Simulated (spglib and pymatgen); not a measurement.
Space group P6₃/mmc (No. 194); a = b = 4.0097 Å, c = 3.0954 Å, α = β = 90.00°, γ = 120.00°

| atom | site | symmetry | x | y | z |
|---|---|---|---|---|---|
| Li | 2c | -6m2 | 0.3333 | 0.6667 | 0.2500 |
| B | 2b | -6m2 | 0.0000 | 0.0000 | 0.2500 |

Q: Expand the sites to the full conventional cell.

A: 4 atoms, in fractional coordinates:

| atom | x | y | z |
|---|---|---|---|
| Li | 0.3333 | 0.6667 | 0.2500 |
| Li | 0.6667 | 0.3333 | 0.7500 |
| B | 0.0000 | 0.0000 | 0.2500 |
| B | 0.0000 | 0.0000 | 0.7500 |

Structure: Materials Project mp-1001835, relaxed with DFT. (spglib and pymatgen; tolerance 0.01 Å.)
